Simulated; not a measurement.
Input (CCSD(T)/aug-cc-pV(D+d)Z):
A basis named .json is the Basis Set Exchange file of that set.

Input for the program:
```yaml
crystal:
  periodic: [false, false, false]
  atoms:
    - {symbol: Al, position_ang: [0.00000000, 0.00000000, 0.00000000]}
    - {symbol: Cl, position_ang: [-0.00000000, -0.00000000, -2.00327058]}
    - {symbol: Cl, position_ang: [0.00000000, 0.00000000, 2.00327058]}
basis:
  gaussian:
    orbitals: aug-cc-pV_D+d_Z.json
total_charge: 1
magnetization: {spin_polarized: false}
correlation: {method: ccsd_t, electrons: outside_noble_gas}
output: {forces: true}
```

Output:

```
Functional definition: HF
integrals: 0.11 GiB planned
942 factors; integrals over basis functions are off by at most 8.3e-4 eV
mean field: 0.34 GiB planned
mean field evaluation 1: about -31584.0155 eV, gradient 2.6e1 eV
mean field evaluation 2: about -31584.2198 eV, gradient 2.6e1 eV
mean field evaluation 4: about -31586.3047 eV, gradient 1.4e0 eV
mean field evaluation 8: about -31586.3305 eV, gradient 1.6e-4 eV
mean field evaluation 16: about -31586.0075 eV, gradient 1.5e0 eV
mean field -31586.33056273 eV, -1160.7762381966 hartree, gradient 8.9e-6 eV, S^2 0.000000; 0 other end points of the search recorded, 0 dependent functions left out
15 core orbitals not correlated
reference -31586.33056273 eV, -1160.7762381966 hartree; 8, 8 occupied and 73, 73 virtual orbitals, 942 factors
densities: 0.39 GiB planned
second order -9.07985645 eV of doubles, -0.00000000 eV of singles
coupled cluster: 0.28 GiB planned
cycle   1  -9.62548133 eV  change   -5.5e-1 eV  update   6.6e-2
cycle   2  -9.80372308 eV  change   -1.8e-1 eV  update   2.0e-2
cycle   3  -9.84839098 eV  change   -4.5e-2 eV  update   1.1e-2
cycle   4  -9.84595911 eV  change    2.4e-3 eV  update   2.5e-3
cycle   5  -9.84454922 eV  change    1.4e-3 eV  update   6.3e-4
cycle   6  -9.84436252 eV  change    1.9e-4 eV  update   1.8e-4
cycle   7  -9.84438750 eV  change   -2.5e-5 eV  update   3.8e-5
cycle   8  -9.84439420 eV  change   -6.7e-6 eV  update   1.1e-5
cycle   9  -9.84439198 eV  change    2.2e-6 eV  update   2.9e-6
perturbative correction -0.31535466 eV, -0.0115890699 hartree
the calculation of the forces begins
Total energy: -31596.49030937 eV, -1161.1496019991 hartree
Atom 0 at     0.000000     0.000000     0.000000 Å, force    -0.000000     0.000000     0.000000 eV/Å
Atom 1 at    -0.000000    -0.000000    -2.003271 Å, force    -0.000000    -0.000000    -0.536166 eV/Å
Atom 2 at     0.000000     0.000000     2.003271 Å, force     0.000000     0.000000     0.536166 eV/Å
Dipole moment:    -0.000000    -0.000000     0.000000 e Å
```
